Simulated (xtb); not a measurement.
C₃H₈B₃O₃, doublet, at a GFN2-xTB geometry; GFN2-xTB (xtb).

xtb was given this input:
```
$ xtb mol.xyz --gfn 2 --uhf 1 --ohess --json

# file mol.xyz
17

C     -0.26100714     2.93394612     0.24581872
B     -0.12611304     1.42106687     0.11805873
O     -1.23641794     0.63278972    -0.08469007
B     -1.12369585    -0.72122454    -0.20164572
C     -2.41322364    -1.61752584    -0.44065658
O      0.11617926    -1.29313836    -0.11300950
B      1.23765692    -0.53490907     0.09028206
C      2.66462370    -1.22252707     0.20857732
O      1.10871613     0.81748278     0.20330104
H     -1.21108123     3.43410707     0.18319979
H      0.58713662     3.57583834     0.40503417
H     -2.88036857    -1.37089439    -1.39088603
H     -2.17521075    -2.67612610    -0.44619867
H     -3.15924620    -1.43755258     0.32885779
H      3.44509617    -0.59920385    -0.21720253
H      2.91814164    -1.37899353     1.25484862
H      2.68611502    -2.19227379    -0.27837725
```

Output, abridged:

```
   ID    Z sym.   atoms
    1    6 C      1, 5, 8
    2    5 B      2, 4, 7
    3    8 O      3, 6, 9
    4    1 H      10-17

           -------------------------------------------------
          |                Calculation Setup                |
           -------------------------------------------------

           -------------------------------------------------
          |                 G F N 2 - x T B                 |
           -------------------------------------------------

          ...................................................
          :                      SETUP                      :
          :.................................................:
          :  # basis functions                  44          :
          :  # atomic orbitals                  44          :
          :  # shells                           26          :
          :  # electrons                        47          :
          :  max. iterations                   250          :
          :  Hamiltonian                  GFN2-xTB          :
          :  restarted?                      false          :
          :  GBSA solvation                  false          :
          :  PC potential                    false          :
          :  electronic temp.          300.0000000     K    :
          :  accuracy                    1.0000000          :
          :  -> integral cutoff          0.2500000E+02      :
          :  -> integral neglect         0.1000000E-07      :
          :  -> SCF convergence          0.1000000E-05 Eh   :
          :  -> wf. convergence          0.1000000E-03 e    :
          :  Broyden damping             0.4000000          :
          :  net charge                          0          :
          :  unpaired electrons                  1          :
          ...................................................

 iter      E             dE          RMSdq      gap      omega  full diag
   1    -26.3735261 -0.263735E+02  0.868E+00    5.94       0.0  T
   2    -26.7958994 -0.422373E+00  0.570E+00    3.15       1.0  T
   3    -26.8167083 -0.208090E-01  0.265E+00    5.08       1.0  T
   4    -26.8339421 -0.172337E-01  0.792E-01    4.22       1.0  T
   5    -26.8458650 -0.119229E-01  0.281E-01    4.55       1.0  T
   6    -26.8459313 -0.663328E-04  0.113E-01    4.57       1.0  T
   7    -26.8460374 -0.106053E-03  0.324E-02    4.53       1.0  T
   8    -26.8460394 -0.200006E-05  0.167E-02    4.53       1.4  T
[...]
         :: total energy             -26.590769035297 Eh    ::
 * total energy  :   -26.5907690 Eh     change       -0.2686598E-09 Eh
   *** GEOMETRY OPTIMIZATION CONVERGED AFTER 1 ITERATIONS ***
         :: total energy             -26.590769035565 Eh    ::
[...]
       4    115.43    -0.94679 ( 96.60%)    -0.80859 (  3.40%)    -0.94209
       5    202.61    -0.62887 ( 99.63%)    -0.64196 (  0.37%)    -0.62892
       6    206.79    -0.61771 ( 99.66%)    -0.63591 (  0.34%)    -0.61777
       7    281.15    -0.45517 ( 99.90%)    -0.54493 (  0.10%)    -0.45526
   ------------------------------------------------------------------------

   temp. (K)  partition function   enthalpy   heat capacity  entropy
                                   cal/mol     cal/K/mol   cal/K/mol   J/K/mol
 298.15  VIB  0.189E+04             4530.698     28.906     27.689
         ROT  0.512E+06              888.752      2.981     29.104
         INT  0.967E+09             5419.451     31.887     56.794
         TR   0.134E+28             1481.254      4.968     40.354
         TOT                        6900.7047    36.8547    97.1474   406.4646

       T/K    H(0)-H(T)+PV         H(T)/Eh          T*S/Eh         G(T)/Eh
   ------------------------------------------------------------------------
    298.15    0.109970E-01    0.132926E+00    0.461578E-01    0.867681E-01
   ------------------------------------------------------------------------

         :::::::::::::::::::::::::::::::::::::::::::::::::::::
         ::                  THERMODYNAMIC                  ::
         :::::::::::::::::::::::::::::::::::::::::::::::::::::
         :: total free energy         -26.504000893073 Eh   ::
         ::.................................................::
         :: total energy              -26.590769035565 Eh   ::
         :: zero point energy           0.121929016751 Eh   ::
         :: G(RRHO) w/o ZPVE           -0.035160874258 Eh   ::
         :: G(RRHO) contrib.            0.086768142493 Eh   ::
         :::::::::::::::::::::::::::::::::::::::::::::::::::::
imag cut-off (cm-1) :    5.00
 found            1  significant imaginary frequency
 writing imag mode distorted coords to xtbhess.xyz
 for further optimization.

optimized geometry written to: xtbopt.xyz

           -------------------------------------------------
          | TOTAL ENERGY              -26.590769035565 Eh   |
          | TOTAL ENTHALPY            -26.457843045874 Eh   |
          | TOTAL FREE ENERGY         -26.504000893073 Eh   |
          | GRADIENT NORM               0.000045673581 Eh/α |
          | HOMO-LUMO GAP               4.528942289057 eV   |
           -------------------------------------------------

normal termination of xtb
```
